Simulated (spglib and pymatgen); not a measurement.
Total pair distribution g(r) of the ideal crystal, all pairs weighted alike, broadened by a Gaussian of σ = 0.08 Å:

(r (Å), g(r)): (1.6, 0.00); (1.7, 0.03); (1.8, 0.35); (1.9, 0.73); (2.0, 0.33); (2.1, 0.22); (2.2, 1.02); (2.3, 1.93); (2.4, 2.49); (2.5, 2.08); (2.6, 0.60); (2.7, 0.07); (2.8, 0.48); (2.9, 2.25); (3.0, 3.37); (3.1, 2.06); (3.2, 0.58); (3.3, 0.09); (3.4, 0.28); (3.5, 0.58); (3.6, 0.53); (3.7, 0.88); (3.8, 1.38); (3.9, 0.82); (4.0, 0.41); (4.1, 0.18); (4.2, 0.23); (4.3, 0.86); (4.4, 1.75); (4.5, 1.86); (4.6, 0.97); (4.7, 1.05); (4.8, 1.94); (4.9, 1.84); (5.0, 1.22); (5.1, 1.01); (5.2, 0.83); (5.3, 0.42); (5.4, 0.50); (5.5, 0.34); (5.6, 0.10); (5.7, 0.18); (5.8, 0.73); (5.9, 1.55); (6.0, 1.56)

Which structure gives this pair distribution?
A. Ba3Ta2CoO9, P-3m1 (No. 164), a = b = 5.7518 Å, c = 7.0819 Å, α = β = 90.00°, γ = 120.00°
B. Ba2NdNbO6, Fm-3m (No. 225), a = b = c = 8.7191 Å, α = β = γ = 90.00°
C. BaNd2CoO5, Immm (No. 71), a = 3.8093 Å, b = 5.9690 Å, c = 11.8591 Å, α = β = γ = 90.00°
D. Ba2NdSbO6, Fm-3m (No. 225), a = b = c = 8.6794 Å, α = β = γ = 90.00°

C, BaNd2CoO5, Immm (No. 71), a = 3.8093 Å, b = 5.9690 Å, c = 11.8591 Å, α = β = γ = 90.00°

Other candidates: Ba2NdSbO6, DFT-relaxed, Materials Project mp-14292; Ba2NdNbO6, DFT-relaxed, Materials Project mp-12637; Ba3Ta2CoO9, DFT-relaxed, Materials Project mp-1214485.

Structure: Materials Project mp-19118, relaxed with DFT. By spglib and pymatgen, symprec 0.01 Å.
